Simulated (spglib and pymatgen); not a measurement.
Space group P2₁ (No. 4); a = 5.702 Å, b = 7.587 Å, c = 9.010 Å, α = γ = 90.00°, β = 90.45°

| atom | site | symmetry | x | y | z |
|---|---|---|---|---|---|
| Ba | 2a | 1 | 0.2791 | 0.2530 | 0.0655 |
| Te | 2a | 1 | 0.6096 | 0.4857 | 0.4173 |
| Mo | 2a | 1 | 0.7835 | 0.0490 | 0.3251 |
| Mo | 2a | 1 | 0.2229 | 0.7296 | 0.2325 |
| O | 2a | 1 | 0.7112 | 0.0245 | 0.1341 |
| O | 2a | 1 | 0.0064 | 0.2089 | 0.3240 |
| O | 2a | 1 | 0.0243 | 0.3497 | 0.6431 |
| O | 2a | 1 | 0.2371 | 0.8844 | 0.0860 |
| O | 2a | 1 | 0.2873 | 0.5686 | 0.4411 |
| O | 2a | 1 | 0.5341 | 0.2649 | 0.3291 |
| O | 2a | 1 | 0.5416 | 0.4045 | 0.6243 |
| O | 2a | 1 | 0.5011 | 0.6025 | 0.1973 |
| O | 2a | 1 | 0.0204 | 0.5746 | 0.1600 |

### Question
List all atoms of the conventional cell.

### Answer
26 atoms, in fractional coordinates:

```json
[
 {"atom": "Ba", "x": "0.2791", "y": "0.2530", "z": "0.0655"},
 {"atom": "Ba", "x": "0.7209", "y": "0.7530", "z": "0.9345"},
 {"atom": "Te", "x": "0.3904", "y": "0.9857", "z": "0.5827"},
 {"atom": "Te", "x": "0.6096", "y": "0.4857", "z": "0.4173"},
 {"atom": "Mo", "x": "0.2165", "y": "0.5490", "z": "0.6749"},
 {"atom": "Mo", "x": "0.7835", "y": "0.0490", "z": "0.3251"},
 {"atom": "Mo", "x": "0.2229", "y": "0.7296", "z": "0.2325"},
 {"atom": "Mo", "x": "0.7771", "y": "0.2296", "z": "0.7675"},
 {"atom": "O", "x": "0.2888", "y": "0.5245", "z": "0.8659"},
 {"atom": "O", "x": "0.7112", "y": "0.0245", "z": "0.1341"},
 {"atom": "O", "x": "0.0064", "y": "0.2089", "z": "0.3240"},
 {"atom": "O", "x": "0.9936", "y": "0.7089", "z": "0.6760"},
 {"atom": "O", "x": "0.0243", "y": "0.3497", "z": "0.6431"},
 {"atom": "O", "x": "0.9757", "y": "0.8497", "z": "0.3569"},
 {"atom": "O", "x": "0.2371", "y": "0.8844", "z": "0.0860"},
 {"atom": "O", "x": "0.7629", "y": "0.3844", "z": "0.9140"},
 {"atom": "O", "x": "0.2873", "y": "0.5686", "z": "0.4411"},
 {"atom": "O", "x": "0.7127", "y": "0.0686", "z": "0.5589"},
 {"atom": "O", "x": "0.4659", "y": "0.7649", "z": "0.6709"},
 {"atom": "O", "x": "0.5341", "y": "0.2649", "z": "0.3291"},
 {"atom": "O", "x": "0.4583", "y": "0.9045", "z": "0.3757"},
 {"atom": "O", "x": "0.5417", "y": "0.4045", "z": "0.6243"},
 {"atom": "O", "x": "0.4989", "y": "0.1025", "z": "0.8027"},
 {"atom": "O", "x": "0.5011", "y": "0.6025", "z": "0.1973"},
 {"atom": "O", "x": "0.0204", "y": "0.5746", "z": "0.1600"},
 {"atom": "O", "x": "0.9796", "y": "0.0746", "z": "0.8400"}
]
```

The structure is the DFT-relaxed one (GGA, GGA+U or r2SCAN) of Materials Project entry mp-19049. Analysis: spglib and pymatgen, 0.01 Å.
